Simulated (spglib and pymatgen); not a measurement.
La$_{2}$Cu$_{2}$I in P6₃/mmc

Space group P6₃/mmc (No. 194); a = b = 4.2951 Å, c = 17.3346 Å, α = β = 90.00°, γ = 120.00°

```
atom  site  symmetry       x       y       z
----  ----  --------  ------  ------  ------
La      4e       3m.  0.0000  0.0000  0.1027
Cu      4f       3m.  0.6667  0.3333  0.0009
I       2c      -6m2  0.3333  0.6667  0.2500
```

**Question.** Decompose the zone-centre vibrations into irreducible representations and say which are IR or Raman active.

**Answer.** Point group 6/mmm, 10 atoms in the primitive cell, 30 modes. Γ = 2A1g + 3B1g + 2E1g + 3E2g + 3A2u + 2B2u + 3E1u + 2E2u. Acoustic: A2u + E1u. IR active: 2A2u + 2E1u. Raman active: 2A1g + 2E1g + 3E2g. Silent: 3B1g + 2B2u + 2E2u. (Labels as in phonopy's character tables, standard setting.)

Coordinates from mp-1207039 of the Materials Project (computed, not measured). By spglib and pymatgen, symprec 0.01 Å.
